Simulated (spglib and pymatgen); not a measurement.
Space group Pnma (No. 62); a = 5.7818 Å, b = 3.7132 Å, c = 6.6708 Å, α = 90.00°, β = 90.00°, γ = 90.00°

```tsv
atom	site	symmetry	x	y	z
Co	4c	.m.	0.3605	0.2500	0.4332
Mo	4c	.m.	0.0331	0.7500	0.3305
P	4c	.m.	0.2331	0.2500	0.1191
```

**Question.** Describe the stacking of atomic layers parallel to (001) and the surface mesh of an ideal cut.

**Answer.** Surface mesh 3.713 Å × 5.782 Å, angle 90.0°, area 21.47 Å². The stacking repeats (up to a lateral shift) every 6.671 Å. Layers (atoms within 0.1 Å grouped), per mesh:

```tsv
layer	height (Å)	atoms	gap to next (Å)
1	0.00	Mo	0.34
2	0.34	P	0.35
3	0.69	Co	0.89
4	1.58	Co	0.35
5	1.93	P	0.34
6	2.26	Mo	1.07
7	3.34	Mo	0.34
8	3.67	P	0.35
9	4.02	Co	0.89
10	4.91	Co	0.35
11	5.26	P	0.34
12	5.60	Mo	1.07
```

Coordinates from mp-22262 of the Materials Project (computed, not measured). Analysis: spglib and pymatgen, 0.01 Å.
